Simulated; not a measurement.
**Mg on Pt(111): change of the work function**

How does Mg on the fcc site change the work function of Pt(111) as the layer fills?

Main program and level: unnamed code; plane-wave DFT, PBE, built-in PAW.

## Step 1: The structure

The cell holds 4 atoms: 4 Pt. Cell: a = 2.772 Å, b = 2.772 Å, c = 24.790 Å, α = 90.0°, β = 90.0°, γ = 60.0°. Vacuum lies along c.

## Step 2: The clean slab

The bare slab comes first, as the zero from which every change is counted. The two lowest layers are held at bulk places and the upper ones relax. The dipole correction removes the false field that a one-sided slab makes across the periodic vacuum, so each face gets a flat vacuum level of its own.

The input, input.yaml:

```yaml
crystal:
  lattice:
    - [2.7718585823, 0.0, 0.0]
    - [1.3859292911, 2.4004999479, 0.0]
    - [0.0, 0.0, 24.7896391657]
  atoms:
    - { symbol: Pt, position: [0.0, 0.0, 0.3630549013] }
    - { symbol: Pt, position: [0.3333333333, 0.3333333333, 0.4543516338] }
    - { symbol: Pt, position: [0.6666666667, 0.6666666667, 0.5456483662] }
    - { symbol: Pt, position: [0.0, 0.0, 0.6369450987] }
kpoints:
  mp_grid: { grid: [12, 12, 1] }
hamiltonian:
  xc: pbe
scf:
  occupations: { method: fermi_dirac, width: 0.1 }
  convergence: { dr2_threshold: 1.0e-08 }
efield:
  axis: 3
  dipole_correction: true
  ramp_position: 0.97
  ramp_width: 0.06
relax:
  f_tol: 0.02
  max_steps: 60
  constraints: [{ sites: [0, 1] }]
output:
  write_potential: true
  write_density: true
  volumetric_format: npy
```

Launch:

```
$ dft run input.yaml --threads 4 --pin off --max-ram 16384MiB --backend cpu --events-out ev --progress --plain --runs-dir out
```

Numbers of over 12 decimals in the logs are rounded to 6 here.

Output:

```text
Engine: dft, aarch64-unknown-linux-gnu
Pseudopotentials: kind: paw
Pseudopotential: Pt, paw, valence charge 18, recommended cutoff 420 eV (normal), Pt.paw
Functional definition: PBE
  parameter kappa = 0.804
  parameter beta = 0.066725
  exchange = pbe_x(kappa = kappa, mu = beta*pi^2/3)
  correlation = pbe_c(beta = beta)
Crystal: 4 atoms, lattice volume = 164.946 Å³
Basis set: ecut = 420 eV, 3263 PW (Γ), exchange–correlation on 40×40×360 points (8 copies of the dense FFT grid, shifted against one another)
Bands: 44, of which v1, the nominal top of the filled ones, is band 36 counted from 1 (35 counted from 0)
Symmetry: 6 space group operations
k-points: 19 of 144 (time reversal used)
Non-local potential: Pt, projectors of the file, l = 0: 3, l = 1: 2, l = 2: 2, l = 3: 1
PAW form: soft (Blöchl's): semilocal exchange-correlation on the pseudo side does not see the compensation charge
PAW one-centre angular grid: Pt, 590 points (default); XC on 64 Gauss nodes
Initial density: superposition of atomic densities (neutral atoms: chi_scale 0, normalization atom), corrected by the library's trained network
Initial wavefunctions: pseudopotential atomic-orbital guess
Functional: x = pbe(κ = 0.804, μ = 0.219515), c = pbe(β = 0.066725)
SCF iter   1: F=—  HF=-50090.991717 eV  |F-HF|=—  |Δ(HF+E_count)|=         —  Δρ=5.75e-3  dr2=3.09e-1  ethr=1.77e-3  p=-0.000 e·Å  D=-7.16e-15 V/Å  ΔV_dip=0.00 eV  dr2_dipole=3.81e-7  V_vac-E_F(+/−)=5.23/5.23 eV  ⟨swp⟩=8.8  Hψ=3876  notcnv=0  defer=3
efield: sawtooth ramp at fractional position 0.9700 (set: `efield.ramp_position`, or a place that a band, a saddle search or an elastic batch's reference lends), width 0.0600; the density the first Hamiltonian is built on has a dipole p = -0.000 e·Å; the dipole correction subtracts the counter field D = -7.16e-15 V/Å, which shifts the + side's vacuum level by +0.00 eV against the − side's; the planar-averaged density in the ramp window peaks in size at 7.4e-6 e/Å³
preconditioner: auto → LDOS  [metal: Δε(μ)=0.021 eV  Ē_g=7.789 eV  σ=0.100 eV  W_gap=0.05  n_scr=18 (ndim 8)  ℏωp=18.3 eV  f_vac=0.582  D(μ)=6.47/eV (n_scr^D=38)  β→1.0]
SCF iter   2: F=—  HF=-50090.990102 eV  |F-HF|=—  |Δ(HF+E_count)|=   1.61e-3  Δρ=3.29e-3  dr2=3.42e-2  ethr=4.29e-4  p=-0.000 e·Å  D=-9.35e-6 V/Å  ΔV_dip=0.00 eV  dr2_dipole=9.91e-8  V_vac-E_F(+/−)=5.71/5.71 eV  ⟨swp⟩=2.5  Hψ=1067  notcnv=0  defer=17
SCF iter   3: F=—  HF=-50090.987444 eV  |F-HF|=—  |Δ(HF+E_count)|=   2.66e-3  Δρ=1.41e-3  dr2=2.98e-2  ethr=4.75e-5  p=0.000 e·Å  D=7.75e-6 V/Å  ΔV_dip=-0.00 eV  dr2_dipole=2.74e-8  V_vac-E_F(+/−)=5.60/5.60 eV  ⟨swp⟩=2.6  Hψ=1528  notcnv=0  defer=17
SCF iter   4: F=—  HF=-50090.985222 eV  |F-HF|=—  |Δ(HF+E_count)|=   2.22e-3  Δρ=6.04e-4  dr2=1.66e-3  ethr=4.14e-5  p=-0.000 e·Å  D=-5.42e-7 V/Å  ΔV_dip=0.00 eV  dr2_dipole=9.16e-11  V_vac-E_F(+/−)=5.69/5.69 eV  ⟨swp⟩=2.1  Hψ=1183  notcnv=0  defer=17
SCF iter   5: F=—  HF=-50090.985125 eV  |F-HF|=—  |Δ(HF+E_count)|=   9.70e-5  Δρ=2.71e-4  dr2=8.45e-5  ethr=2.30e-6  p=-0.000 e·Å  D=-3.90e-7 V/Å  ΔV_dip=0.00 eV  dr2_dipole=9.10e-10  V_vac-E_F(+/−)=5.68/5.68 eV  ⟨swp⟩=2.7  Hψ=1289  notcnv=0  defer=17
SCF iter   6: F=—  HF=-50090.985171 eV  |F-HF|=—  |Δ(HF+E_count)|=   4.56e-5  Δρ=4.16e-5  dr2=6.87e-6  ethr=1.17e-7  p=-0.000 e·Å  D=-3.58e-7 V/Å  ΔV_dip=0.00 eV  dr2_dipole=4.46e-10  V_vac-E_F(+/−)=5.66/5.66 eV  ⟨swp⟩=2.3  Hψ=1289  notcnv=0  defer=17
SCF iter   7: F=—  HF=-50090.985173 eV  |F-HF|=—  |Δ(HF+E_count)|=   1.85e-6  Δρ=1.19e-5  dr2=1.38e-7  ethr=9.54e-9  p=-0.000 e·Å  D=-5.42e-8 V/Å  ΔV_dip=0.00 eV  dr2_dipole=9.52e-11  V_vac-E_F(+/−)=5.66/5.66 eV  ⟨swp⟩=2.1  Hψ=1237  notcnv=0  defer=15
SCF iter   8: F=-50090.985173 eV  HF=-50090.985173 eV  |F-HF|=5.49e-8  |Δ(HF+E_count)|=   2.85e-7  Δρ=3.95e-6  dr2=8.81e-9  ethr=1.39e-11  p=-0.000 e·Å  D=-3.69e-9 V/Å  ΔV_dip=0.00 eV  dr2_dipole=1.60e-11  V_vac-E_F(+/−)=5.66/5.66 eV  ⟨swp⟩=8.6  Hψ=6861  notcnv=0
SCF 1 converged in 8 iterations: F = -50090.985173 eV  dr2 = 8.81e-9
  greatest PAW one-centre occupation: 1.000 electrons in one spin orbital (limit 2), on the Pt atom at site 2 (counted from 0), in its partial waves of l = 0
relax step   1: F+E_penalty+E_count = -50090.98517332 eV  Δ(F+E_penalty+E_count) = +0.000e0 eV  max|allowed force component| = 4.882e-1 eV/Å  Δτ_max = 0.0000 Å  (8 SCF iters, accepted)
Initial density: handed on by an earlier stage of this run
Initial wavefunctions: those handed on with the density
iter 1 solved again at ethr=6.41e-4 eV; its pass at ethr=3.10e-3 eV (dr2=4.62e-1 eV) is discarded
SCF iter   1: F=—  HF=-50091.029097 eV  |F-HF|=—  |Δ(HF+E_count)|=         —  Δρ=1.16e-2  dr2=4.80e-1  ethr=6.41e-4  p=0.000 e·Å  D=2.66e-7 V/Å  ΔV_dip=-0.00 eV  dr2_dipole=1.45e-1  V_vac-E_F(+/−)=5.71/5.71 eV  ⟨swp⟩=1.3  Hψ=3370  notcnv=0  defer=8
efield: sawtooth ramp at fractional position 0.9700 (set: `efield.ramp_position`, or a place that a band, a saddle search or an elastic batch's reference lends), width 0.0600; the density the first Hamiltonian is built on has a dipole p = 0.000 e·Å; the dipole correction subtracts the counter field D = 2.66e-7 V/Å, which shifts the + side's vacuum level by -0.00 eV against the − side's; the planar-averaged density in the ramp window peaks in size at 3.0e-6 e/Å³
preconditioner: auto → LDOS  [metal: Δε(μ)=0.019 eV  Ē_g=7.721 eV  σ=0.100 eV  W_gap=0.05  n_scr=18 (ndim 8)  ℏωp=18.3 eV  f_vac=0.575  D(μ)=6.64/eV (n_scr^D=50)  β→1.0]
SCF iter   2: F=—  HF=-50091.023852 eV  |F-HF|=—  |Δ(HF+E_count)|=   5.24e-3  Δρ=5.67e-3  dr2=1.45e-1  ethr=6.41e-4  p=0.004 e·Å  D=4.87e-3 V/Å  ΔV_dip=-0.12 eV  dr2_dipole=2.41e-2  V_vac-E_F(+/−)=5.55/5.67 eV  ⟨swp⟩=2.2  Hψ=1413  notcnv=0  defer=8
SCF iter   3: F=—  HF=-50091.004026 eV  |F-HF|=—  |Δ(HF+E_count)|=   1.98e-2  Δρ=2.86e-3  dr2=4.20e-2  ethr=2.02e-4  p=-0.007 e·Å  D=-7.20e-3 V/Å  ΔV_dip=0.18 eV  dr2_dipole=8.42e-5  V_vac-E_F(+/−)=5.86/5.68 eV  ⟨swp⟩=2.5  Hψ=1442  notcnv=0  defer=8
SCF iter   4: F=—  HF=-50090.997103 eV  |F-HF|=—  |Δ(HF+E_count)|=   6.92e-3  Δρ=9.64e-4  dr2=2.01e-3  ethr=5.84e-5  p=-0.003 e·Å  D=-3.38e-3 V/Å  ΔV_dip=0.08 eV  dr2_dipole=4.64e-5  V_vac-E_F(+/−)=5.76/5.68 eV  ⟨swp⟩=2.2  Hψ=1278  notcnv=0  defer=9
SCF iter   5: F=—  HF=-50090.996566 eV  |F-HF|=—  |Δ(HF+E_count)|=   5.37e-4  Δρ=2.91e-4  dr2=3.62e-4  ethr=2.79e-6  p=-0.003 e·Å  D=-2.80e-3 V/Å  ΔV_dip=0.07 eV  dr2_dipole=2.93e-5  V_vac-E_F(+/−)=5.74/5.68 eV  ⟨swp⟩=2.4  Hψ=1502  notcnv=0  defer=14
[...]
SCF iter   5: F=—  HF=-50091.007567 eV  |F-HF|=—  |Δ(HF+E_count)|=   1.08e-4  Δρ=1.80e-4  dr2=2.14e-4  ethr=1.16e-6  p=-0.001 e·Å  D=-7.97e-4 V/Å  ΔV_dip=0.02 eV  dr2_dipole=3.83e-6  V_vac-E_F(+/−)=5.69/5.67 eV  ⟨swp⟩=3.1  Hψ=1402  notcnv=0  defer=18
SCF iter   6: F=—  HF=-50091.007565 eV  |F-HF|=—  |Δ(HF+E_count)|=   1.81e-6  Δρ=9.20e-5  dr2=5.87e-5  ethr=2.97e-7  p=-0.001 e·Å  D=-1.00e-3 V/Å  ΔV_dip=0.02 eV  dr2_dipole=6.27e-8  V_vac-E_F(+/−)=5.70/5.67 eV  ⟨swp⟩=1.1  Hψ=836  notcnv=0  defer=18
SCF iter   7: F=—  HF=-50091.007553 eV  |F-HF|=—  |Δ(HF+E_count)|=   1.18e-5  Δρ=3.49e-5  dr2=1.06e-5  ethr=8.15e-8  p=-0.001 e·Å  D=-1.10e-3 V/Å  ΔV_dip=0.03 eV  dr2_dipole=8.90e-8  V_vac-E_F(+/−)=5.70/5.67 eV  ⟨swp⟩=1.2  Hψ=849  notcnv=0  defer=18
SCF iter   8: F=—  HF=-50091.007547 eV  |F-HF|=—  |Δ(HF+E_count)|=   6.41e-6  Δρ=1.21e-5  dr2=9.31e-7  ethr=1.47e-8  p=-0.001 e·Å  D=-1.07e-3 V/Å  ΔV_dip=0.03 eV  dr2_dipole=4.31e-9  V_vac-E_F(+/−)=5.70/5.67 eV  ⟨swp⟩=1.3  Hψ=862  notcnv=0  defer=18
SCF iter   9: F=—  HF=-50091.007565 eV  |F-HF|=—  |Δ(HF+E_count)|=   1.86e-5  Δρ=4.45e-6  dr2=4.79e-8  ethr=1.29e-9  p=-0.001 e·Å  D=-1.05e-3 V/Å  ΔV_dip=0.03 eV  dr2_dipole=1.77e-11  V_vac-E_F(+/−)=5.70/5.67 eV  ⟨swp⟩=2.0  Hψ=1206  notcnv=0  defer=17
SCF iter  10: F=-50091.007565 eV  HF=-50091.007565 eV  |F-HF|=8.49e-9  |Δ(HF+E_count)|=   3.09e-8  Δρ=1.25e-6  dr2=6.34e-9  ethr=1.39e-11  p=-0.001 e·Å  D=-1.05e-3 V/Å  ΔV_dip=0.03 eV  dr2_dipole=6.37e-10  V_vac-E_F(+/−)=5.70/5.67 eV  ⟨swp⟩=10.8  Hψ=6133  notcnv=0
SCF 3 converged in 10 iterations: F = -50091.007565 eV  dr2 = 6.34e-9
relax step   3: F+E_penalty+E_count = -50091.00756550 eV  Δ(F+E_penalty+E_count) = -1.103e-2 eV  max|allowed force component| = 7.115e-2 eV/Å  Δτ_max = 0.0918 Å  (10 SCF iters, accepted)
SCF iter   1: F=—  HF=-50091.008192 eV  |F-HF|=—  |Δ(HF+E_count)|=         —  Δρ=8.74e-4  dr2=5.06e-3  ethr=8.17e-5  p=-0.001 e·Å  D=-1.05e-3 V/Å  ΔV_dip=0.03 eV  dr2_dipole=1.69e-3  V_vac-E_F(+/−)=5.70/5.68 eV  ⟨swp⟩=2.1  Hψ=1462  notcnv=0  defer=18
efield: sawtooth ramp at fractional position 0.9700 (set: `efield.ramp_position`, or a place that a band, a saddle search or an elastic batch's reference lends), width 0.0600; the density the first Hamiltonian is built on has a dipole p = -0.001 e·Å; the dipole correction subtracts the counter field D = -1.05e-3 V/Å, which shifts the + side's vacuum level by +0.03 eV against the − side's; the planar-averaged density in the ramp window peaks in size at 2.0e-6 e/Å³
preconditioner: auto → LDOS  [metal: Δε(μ)=0.023 eV  Ē_g=7.759 eV  σ=0.100 eV  W_gap=0.06  n_scr=18 (ndim 8)  ℏωp=18.3 eV  f_vac=0.578  D(μ)=6.69/eV (n_scr^D=50)  β→1.0]
SCF iter   2: F=—  HF=-50091.008116 eV  |F-HF|=—  |Δ(HF+E_count)|=   7.63e-5  Δρ=3.88e-4  dr2=1.13e-3  ethr=7.03e-6  p=-0.001 e·Å  D=-6.34e-4 V/Å  ΔV_dip=0.02 eV  dr2_dipole=3.13e-4  V_vac-E_F(+/−)=5.69/5.67 eV  ⟨swp⟩=2.1  Hψ=1263  notcnv=0  defer=18
SCF iter   3: F=—  HF=-50091.008027 eV  |F-HF|=—  |Δ(HF+E_count)|=   8.81e-5  Δρ=2.54e-4  dr2=3.19e-4  ethr=1.57e-6  p=-0.002 e·Å  D=-1.78e-3 V/Å  ΔV_dip=0.04 eV  dr2_dipole=1.14e-6  V_vac-E_F(+/−)=5.72/5.67 eV  ⟨swp⟩=2.1  Hψ=1334  notcnv=0  defer=18
SCF iter   4: F=—  HF=-50091.007979 eV  |F-HF|=—  |Δ(HF+E_count)|=   4.87e-5  Δρ=5.52e-5  dr2=1.73e-5  ethr=4.43e-7  p=-0.001 e·Å  D=-1.25e-3 V/Å  ΔV_dip=0.03 eV  dr2_dipole=8.32e-7  V_vac-E_F(+/−)=5.70/5.67 eV  ⟨swp⟩=2.6  Hψ=1384  notcnv=0  defer=18
SCF iter   5: F=—  HF=-50091.007980 eV  |F-HF|=—  |Δ(HF+E_count)|=   1.25e-6  Δρ=2.60e-5  dr2=4.55e-6  ethr=2.40e-8  p=-0.001 e·Å  D=-1.28e-3 V/Å  ΔV_dip=0.03 eV  dr2_dipole=1.21e-7  V_vac-E_F(+/−)=5.70/5.67 eV  ⟨swp⟩=2.7  Hψ=1356  notcnv=0  defer=18
SCF iter   6: F=—  HF=-50091.007983 eV  |F-HF|=—  |Δ(HF+E_count)|=   2.75e-6  Δρ=1.36e-5  dr2=1.32e-6  ethr=6.32e-9  p=-0.001 e·Å  D=-1.27e-3 V/Å  ΔV_dip=0.03 eV  dr2_dipole=2.79e-9  V_vac-E_F(+/−)=5.70/5.67 eV  ⟨swp⟩=1.2  Hψ=826  notcnv=0  defer=18
SCF iter   7: F=—  HF=-50091.007983 eV  |F-HF|=—  |Δ(HF+E_count)|=   1.03e-7  Δρ=5.23e-6  dr2=2.30e-7  ethr=1.84e-9  p=-0.001 e·Å  D=-1.26e-3 V/Å  ΔV_dip=0.03 eV  dr2_dipole=3.75e-9  V_vac-E_F(+/−)=5.70/5.67 eV  ⟨swp⟩=1.2  Hψ=830  notcnv=0  defer=18
SCF iter   8: F=—  HF=-50091.007983 eV  |F-HF|=—  |Δ(HF+E_count)|=   2.13e-8  Δρ=1.98e-6  dr2=1.77e-8  ethr=3.19e-10  p=-0.001 e·Å  D=-1.27e-3 V/Å  ΔV_dip=0.03 eV  dr2_dipole=2.49e-10  V_vac-E_F(+/−)=5.70/5.67 eV  ⟨swp⟩=1.3  Hψ=909  notcnv=0  defer=18
SCF iter   9: F=-50091.007983 eV  HF=-50091.007983 eV  |F-HF|=3.28e-9  |Δ(HF+E_count)|=   1.65e-8  Δρ=5.76e-7  dr2=7.83e-10  ethr=1.39e-11  p=-0.001 e·Å  D=-1.27e-3 V/Å  ΔV_dip=0.03 eV  dr2_dipole=4.15e-12  V_vac-E_F(+/−)=5.70/5.67 eV  ⟨swp⟩=9.9  Hψ=5738  notcnv=0
SCF 4 converged in 9 iterations: F = -50091.007983 eV  dr2 = 7.83e-10
relax step   4: F+E_penalty+E_count = -50091.00798290 eV  Δ(F+E_penalty+E_count) = -4.174e-4 eV  max|allowed force component| = 3.487e-4 eV/Å  Δτ_max = 0.0131 Å  (9 SCF iters, accepted)
NSCF: frozen V_eff on 19 k-points
the band table was solved once a step of the walk had ended and its energy, with any forces and stress, was formed, with the checks that follow a solve (4584 applications of the Hamiltonian). They found nothing against the state; the energy, forces and stress were not computed again (output.eigenvalues in the input reference)
SCF converged after 9 iterations
Free energy (F): -50091.007983 eV
Harris-Foulkes:  -50091.007983 eV  (|F-HF|=3.28e-9)
Internal energy: -50090.790083 eV  (E = F + TS)
E sigma→0 (E₀):  -50090.899033 eV
Entropy (-TS):   -0.217900 eV (-54.475 meV/atom)
Fermi energy:    4.900471 eV
Dipole field:    D = -0.001269 V/Å  (p = -0.001156 e·Å, saw-weighted, corrected)
Work function:   Φ+ = 5.7030 eV   Φ− = 5.6716 eV
Levels:          The Fermi level and band energies are counted from a zero that moves with the ramp; work functions are not
--- Per-component energies (eV) ---
  E_band       = -1818.910560
  E_kinetic    = 2546.761399
  E_local      = -123966.042925  (includes V_loc(G=0)·N_el)
  E_nonlocal   = 800.189997
  E_hartree    = 60581.101335
  E_xc         = -1044.614578
  E_vxc        = -1207.827318  (∫ρ·V_xc dr)
  E_paw        = -37816.082999  (= ΣΔE_a)
  E_vpaw       = -1154.195293  (= ΣTr[D̂ρ^β])
  E_aug_tail   = 0.000812  (compensation charges beyond the density's cutoff)
  E_efield     = 0.000001  (sawtooth field / dipole correction)
  E_vefield    = 0.003642  (∫n·V_field dr)
  E_ewald      = 48807.896875
  E_smearing   = -0.217900  (= −TS)
  E_closure    = -0.000000  (closes the sum)
  Σ components = -50091.007983   (vs F -50091.007983, Δ=0.00e0)
--- Forces (eV/Å), atoms counted from 1 ---
  atom   1  Pt    -0.00000000    -0.00000000    -0.48014120
  atom   2  Pt     0.00000000    -0.00000000     0.47992532
  atom   3  Pt    -0.00000000    -0.00000000     0.00034872
  atom   4  Pt     0.00000000     0.00000000    -0.00014185
  max |Σ_I F_I| component: 9.01e-6 eV/Å
--- Band table (eV; the first three rows and the last of 19) ---
  k-point 0: bands = [... 32 lower, 3.3721, 3.7295, 3.7295, 4.4538, 4.4538, 4.4677, 4.8736, 4.8736, ... 4 higher]
  k-point 1: bands = [... 32 lower, 3.2564, 3.5694, 3.7370, 3.8498, 4.2372, 4.4477, 4.8839, 5.4119, ... 4 higher]
  k-point 2: bands = [... 32 lower, 3.0456, 3.1540, 3.4980, 3.7132, 4.4250, 4.6025, 4.9064, 6.3631, ... 4 higher]
  k-point 18: bands = [... 32 lower, 4.2535, 4.5924, 4.6084, 4.6216, 9.8513, 9.8824, 9.8903, 10.6257, ... 4 higher]
--- Relaxed structure (4 steps of the walk, 4 accepted, 0 SCFs on fresh bases) ---
  F+E_penalty+E_count = -50091.00798290 eV   max|allowed force component| = 3.487e-4 eV/Å
  atoms:
    - { symbol: Pt, position: [0.0, 0.0, 0.363055] }
    - { symbol: Pt, position: [0.333333, 0.333333, 0.454352] }
    - { symbol: Pt, position: [0.666667, 0.666667, 0.547405] }
    - { symbol: Pt, position: [1.786073762132227e-18, -8.930368810661091e-19, 0.641619] }
```

Wall time 19 s (4 threads of Arm Neoverse V1, shared host); peak memory 0.49 GiB; 71 s of CPU time.

Relaxation path:

```tsv
step	energy less that of the first step (eV)	largest force component (eV/Å)
1	0.0000	0.4882
2	-0.0114	0.3306
3	-0.0224	0.0711
4	-0.0228	0.0003
```

The run keeps the 6 symmetry operations that it works with, so distortions that break them were not tested.

The atoms that moved most (Å):

```tsv
atom	dx	dy	dz	length
Pt4	0.000	0.000	0.116	0.116
Pt3	0.000	0.000	0.044	0.044
```

The relaxed structure:

```xyz
4
Lattice="2.7719 0.0000 0.0000 1.3859 2.4005 0.0000 0.0000 0.0000 24.7896" Properties=species:S:1:pos:R:3
Pt    0.0000    0.0000    9.0000
Pt    1.3859    0.8002   11.2632
Pt    2.7719    1.6003   13.5700
Pt    0.0000    0.0000   15.9055
```

This step gave:

* energy at zero smearing: -50090.8990 eV
* work function, upper face: 5.703 eV
* work function, lower face: 5.672 eV
* dipole along the normal: -0.001156 e·Å
* step between the vacuum levels: 0.03145 eV

Running mean over 2.263 Å of the planar mean; the ramp of the sawtooth is left out. The electron's electrostatic potential energy less the Fermi level by z:

```tsv
z (Å)	electron's electrostatic potential energy less the Fermi level (eV)
4	5.67
5	5.67
6	5.61
7	4.60
8	-4.97
9	-11.6
10	-12.1
11	-12.2
12	-11.8
13	-11.9
14	-11.8
15	-11.2
16	-11.3
17	-3.69
18	4.90
19	5.66
20	5.70
21	5.70
```

The relaxation took 4 steps and lowered the energy by 0.023 eV; the largest force on the free atoms ends at 3.5e-4 eV/Å.

The work function of the upper face is 5.70 eV.

(Continued in part 2 of 4.)

[Logs are printed without paths, hosts, clocks, repeated set-up lines and the standing remarks that a program may print on its own settings, such as how far it seeks lower states.]

[Hosts, paths, dates, database ids (printed as entryN), source tags and the programs' standing remarks are cut or masked in the printed files.]

[Maps of the electrostatic potential energy from the program leave out the sawtooth potential of an applied field or a dipole correction, so their vacuum need not be flat; planar profiles and work functions include it.]
